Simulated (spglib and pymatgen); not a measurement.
# Y2MnCrO6: one structure

The cell below is in an arbitrary setting: basis, origin, orientation and order of atoms are not standard.

```
Y2MnCrO6
1.0
    1.30742   -11.15586     6.64522
    4.14398     9.94546    -1.11293
   -5.60420    -1.05362    -0.66619
Cr Mn O Y
2 2 12 4
Direct
  0.71012   0.10904   0.45557
  0.71012   0.60904   0.45557
  0.21012   0.60904   0.45557
  0.21012   0.10904   0.45557
  0.34093   0.98512   0.79092
  0.57410   0.02691   0.67973
  0.46719   0.92569   0.08816
  0.57410   0.52691   0.06715
  0.34093   0.48512   0.87238
  0.07931   0.23296   0.12022
  0.95305   0.29239   0.82298
  0.84614   0.19117   0.23141
  0.46719   0.42569   0.45628
  0.95305   0.79239   0.45486
  0.07931   0.73296   0.03876
  0.84614   0.69117   0.84399
  0.48003   0.12979   0.55058
  0.48003   0.62979   0.40206
  0.94021   0.58829   0.50908
  0.94021   0.08829   0.36056
```

### Question
What is the symmetry of this crystal? Give space group, standard cell and sites.

### Answer
Monoclinic, point group 2/m, Pearson symbol mP20; the primitive cell holds 20 atoms. Sites, in one of the equivalent choices of origin:

Space group P2₁/c (No. 14); a = 5.3692 Å, b = 5.7412 Å, c = 9.1849 Å, α = γ = 90.00°, β = 125.40°

| atom | site | symmetry | x | y | z |
|---|---|---|---|---|---|
| Y | 4e | 1 | 0.7301 | 0.0743 | 0.2492 |
| Mn | 2a | -1 | 0.0000 | 0.0000 | 0.0000 |
| Cr | 2d | -1 | 0.5000 | 0.0000 | 0.5000 |
| O | 4e | 1 | 0.2571 | 0.3159 | 0.0596 |
| O | 4e | 1 | 0.3640 | 0.8063 | 0.0539 |
| O | 4e | 1 | 0.1308 | 0.9593 | 0.2453 |

Structure: Materials Project mp-1106099, relaxed with DFT. Worked out with spglib and pymatgen to 0.01 Å.
